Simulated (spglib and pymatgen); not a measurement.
Space group Pnma (No. 62); a = 13.9751 Å, b = 8.2200 Å, c = 6.5625 Å, α = β = γ = 90.00°

```json
[
 {"atom": "Ca", "site": "4a", "symmetry": "-1", "x": "0.0000", "y": "0.0000", "z": "0.0000"},
 {"atom": "Ca", "site": "4c", "symmetry": ".m.", "x": "0.2282", "y": "0.2500", "z": "0.5102"},
 {"atom": "Sn", "site": "4c", "symmetry": ".m.", "x": "0.4071", "y": "0.2500", "z": "0.0855"},
 {"atom": "S", "site": "4c", "symmetry": ".m.", "x": "0.0643", "y": "0.2500", "z": "0.2621"},
 {"atom": "S", "site": "4c", "symmetry": ".m.", "x": "0.0931", "y": "0.7500", "z": "0.2244"},
 {"atom": "S", "site": "8d", "symmetry": "1", "x": "0.3310", "y": "0.0229", "z": "0.2514"}
]
```

Task: Generate every atomic position in the conventional cell.

Result: 28 atoms, in fractional coordinates:

```csv
atom,x,y,z
Ca,0.0000,0.0000,0.0000
Ca,0.0000,0.5000,0.0000
Ca,0.5000,0.0000,0.5000
Ca,0.5000,0.5000,0.5000
Ca,0.2282,0.2500,0.5102
Ca,0.2718,0.7500,0.0102
Ca,0.7282,0.2500,0.9898
Ca,0.7718,0.7500,0.4898
Sn,0.0929,0.7500,0.5855
Sn,0.4071,0.2500,0.0855
Sn,0.5929,0.7500,0.9145
Sn,0.9071,0.2500,0.4145
S,0.0643,0.2500,0.2621
S,0.4357,0.7500,0.7621
S,0.5643,0.2500,0.2379
S,0.9357,0.7500,0.7379
S,0.0931,0.7500,0.2244
S,0.4069,0.2500,0.7244
S,0.5931,0.7500,0.2756
S,0.9069,0.2500,0.7756
S,0.1690,0.5229,0.7514
S,0.1690,0.9771,0.7514
S,0.3310,0.0229,0.2514
S,0.3310,0.4771,0.2514
S,0.6690,0.5229,0.7486
S,0.6690,0.9771,0.7486
S,0.8310,0.0229,0.2486
S,0.8310,0.4771,0.2486
```

The structure is the DFT-relaxed one (GGA, GGA+U or r2SCAN) of Materials Project entry mp-866503. (spglib and pymatgen; tolerance 0.01 Å.)
